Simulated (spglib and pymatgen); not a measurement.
**BaGe$_{3}$: a form to analyse**

```
CELL_PARAMETERS angstrom
      6.89162     0.00000     0.00000
     -3.44581     5.96832     0.00000
      0.00000     0.00000     5.07584
ATOMIC_POSITIONS crystal
  Ba 0.66667 0.33333 0.25000
  Ba 0.33333 0.66667 0.75000
  Ge 0.87458 0.74915 0.75000
  Ge 0.12542 0.25085 0.25000
  Ge 0.12542 0.87458 0.25000
  Ge 0.87458 0.12542 0.75000
  Ge 0.25085 0.12542 0.75000
  Ge 0.74915 0.87458 0.25000
```

### Question
Give the reciprocal lattice vectors (with 2π) and the volume of the Brillouin zone.

### Answer
rows in 1/Å:
```
0.9117  0.5264  0.0000
0.0000  1.0528  0.0000
0.0000  0.0000  1.2379
```

Zone volume 1.188 Å⁻³.

### Question
Reduce the Γ-centred 12×12×10 Monkhorst–Pack mesh by symmetry and time reversal: how many points are left?

### Answer
114 of 1440.

### Question
Give a standard band path and its points in this reciprocal basis.

### Answer
Several could match; the one computed here: the path of Hinuma et al. (seekpath, lattice type hP2): Γ–M, M–K, K–Γ, Γ–A, A–L, L–H, H–A, L–M, H–K.

| point | k1 | k2 | k3 |
|---|---|---|---|
| Γ | 0.0000 | 0.0000 | 0.0000 |
| M | 0.5000 | 0.0000 | 0.0000 |
| K | 0.3333 | 0.3333 | 0.0000 |
| A | 0.0000 | 0.0000 | 0.5000 |
| L | 0.5000 | 0.0000 | 0.5000 |
| H | 0.3333 | 0.3333 | 0.5000 |

The structure is the DFT-relaxed one (GGA, GGA+U or r2SCAN) of Materials Project entry mp-1078234. Worked out with spglib and pymatgen to 0.01 Å.
